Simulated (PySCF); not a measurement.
These are PySCF with B3LYP-D3(BJ)/def2-TZVP values and carry that method's errors. Isolated molecules, 0 K electronic values unless said otherwise. One relaxed conformer stands for a flexible species; it need not be the lowest. B3LYP has the VWN-RPA correlation part, as in Gaussian. 

Reference species (SMILES): `NC#CO` (neutral, multiplicity 1).

```yaml
HOMO–LUMO gap: 6.23 eV
HOMO: -5.91 eV
```

Changed species: `NC=C=O`.

Q: Predict the effect on the HOMO–LUMO gap and HOMO.

A: the HOMO–LUMO gap drops by 1.03 eV, to 5.20 eV; the HOMO drops by 0.70 eV, to -6.61 eV.
